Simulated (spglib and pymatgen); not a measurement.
**Sm3(Ge2Ru)2: one structure**

Given:

```cif
data_Ge4Ru2Sm3
_chemical_formula_sum 'Sm3 Ge4 Ru2'
_space_group_name_H-M_alt 'P 1'
_space_group_IT_number 1
_cell_length_a 5.89243
_cell_length_b 5.89243
_cell_length_c 8.27029
_cell_angle_alpha 107.792
_cell_angle_beta 107.792
_cell_angle_gamma 43.262
loop_
_space_group_symop_operation_xyz
  'x, y, z'
loop_
_atom_site_label
_atom_site_type_symbol
_atom_site_fract_x
_atom_site_fract_y
_atom_site_fract_z
_atom_site_occupancy
Sm1 Sm 0.00000 0.00000 0.00000 1
Sm2 Sm 0.62012 0.62012 0.69673 1
Sm3 Sm 0.37988 0.37988 0.30327 1
Ge1 Ge 0.28718 0.28718 0.91942 1
Ge2 Ge 0.71282 0.71282 0.08058 1
Ge3 Ge 0.89962 0.89962 0.59689 1
Ge4 Ge 0.10038 0.10038 0.40311 1
Ru1 Ru 0.31468 0.31468 0.63884 1
Ru2 Ru 0.68532 0.68532 0.36116 1
```

Question: Find the space group, the conventional cell and the occupied Wyckoff positions.

Answer: Monoclinic, point group 2/m, Pearson symbol mS18; the primitive cell holds 9 atoms. Sites, in one of the equivalent choices of origin:

Space group C2/m (No. 12); a = 10.9549 Å, b = 4.3442 Å, c = 8.2703 Å, α = γ = 90.00°, β = 109.19°

```json
[
 {"atom": "Sm", "site": "2a", "symmetry": "2/m", "x": "0.0000", "y": "0.0000", "z": "0.0000"},
 {"atom": "Sm", "site": "4i", "symmetry": "m", "x": "0.3799", "y": "0.0000", "z": "0.3033"},
 {"atom": "Ge", "site": "4i", "symmetry": "m", "x": "0.2128", "y": "0.5000", "z": "0.0806"},
 {"atom": "Ge", "site": "4i", "symmetry": "m", "x": "0.1004", "y": "0.0000", "z": "0.4031"},
 {"atom": "Ru", "site": "4i", "symmetry": "m", "x": "0.3147", "y": "0.0000", "z": "0.6388"}
]
```

Structure: Materials Project mp-22145, relaxed with DFT. Analysis: spglib and pymatgen, 0.01 Å.
